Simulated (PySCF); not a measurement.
Gas-phase reaction: 3 H3SiOCH3 + 4 CH4 + 2 CO → 3 (CH3)3SiOH + 2 H2O

Computed with PySCF (xtb for GFN2) and rigid-rotor harmonic-oscillator thermochemistry at 1 bar. † marks an energy on the PBE0/def2-TZVP geometry and frequencies; other levels use their own. MP2 freezes the core. 6-31G* has spherical d functions here. All species are closed-shell singlets. B3LYP is the form with VWN-RPA correlation. MP2 isn't extrapolated to the basis-set limit.

```csv
level,"ΔH°(298 K), kJ"
B3LYP/6-31G*,-422
B3LYP/def2-TZVP†,?
GFN2-xTB,?
HF/6-31G*,-303
M06-2X/def2-TZVP†,?
MP2/def2-TZVPP†,-701
PBE/def2-TZVP†,?
PBE0/def2-SVP†,-646
PBE0/def2-TZVP,-692
ωB97M-V/def2-TZVP†,-646
```

Some entries are withheld; supply them.


- B3LYP/def2-TZVP†, ΔH°(298 K), kJ: -541
- GFN2-xTB, ΔH°(298 K), kJ: -225
- M06-2X/def2-TZVP†, ΔH°(298 K), kJ: -642
- PBE/def2-TZVP†, ΔH°(298 K), kJ: -656
